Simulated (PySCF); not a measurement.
Gas-phase reaction: 4 GeHCl₃ ⇌ GeH₄ + 3 GeCl₄

Method: PySCF energies plus ideal-gas RRHO corrections (1 bar). † marks an energy on the PBE0/def2-TZVP geometry and frequencies. MP2 freezes the core. All species are closed-shell singlets. B3LYP is the form with VWN-RPA correlation. Ge: all electrons, no relativistic terms. MP2 isn't extrapolated to the basis-set limit; its ΔH°(298 K) is 6.0 kJ in def2-SVP and 15.4 kJ in def2-TZVPP. The harmonic model lacks anharmonicity and excited electronic states, which grow with temperature; levels with a mode under 35 cm⁻¹ are left out.

ΔH° and ΔS° at 298 K: B3LYP/def2-TZVP† 34 kJ, -54 J/K; MP2/def2-TZVPP† 15 kJ, -54 J/K; PBE/def2-TZVP† 27 kJ, -54 J/K; PBE0/def2-QZVP† 31 kJ, -54 J/K; ωB97X-V/def2-TZVP† 24 kJ, -54 J/K.

### Question
With the heat capacities included, give log10 K (1 bar) at 500, 600, 800, 1400, 2500 K from B3LYP/def2-TZVP†, MP2/def2-TZVPP†, PBE/def2-TZVP†, PBE0/def2-QZVP†, ωB97X-V/def2-TZVP†.

### Answer
```json
[
 {"T (K)": "500", "B3LYP/def2-TZVP†": "-6.3", "MP2/def2-TZVPP†": "-4.4", "PBE/def2-TZVP†": "-5.7", "PBE0/def2-QZVP†": "-6.0", "ωB97X-V/def2-TZVP†": "-5.3"},
 {"T (K)": "600", "B3LYP/def2-TZVP†": "-5.7", "MP2/def2-TZVPP†": "-4.1", "PBE/def2-TZVP†": "-5.2", "PBE0/def2-QZVP†": "-5.5", "ωB97X-V/def2-TZVP†": "-4.9"},
 {"T (K)": "800", "B3LYP/def2-TZVP†": "-4.9", "MP2/def2-TZVPP†": "-3.8", "PBE/def2-TZVP†": "-4.5", "PBE0/def2-QZVP†": "-4.8", "ωB97X-V/def2-TZVP†": "-4.3"},
 {"T (K)": "1400", "B3LYP/def2-TZVP†": "-4.0", "MP2/def2-TZVPP†": "-3.3", "PBE/def2-TZVP†": "-3.7", "PBE0/def2-QZVP†": "-3.9", "ωB97X-V/def2-TZVP†": "-3.6"},
 {"T (K)": "2500", "B3LYP/def2-TZVP†": "-3.4", "MP2/def2-TZVPP†": "-3.0", "PBE/def2-TZVP†": "-3.2", "PBE0/def2-QZVP†": "-3.3", "ωB97X-V/def2-TZVP†": "-3.2"}
]
```
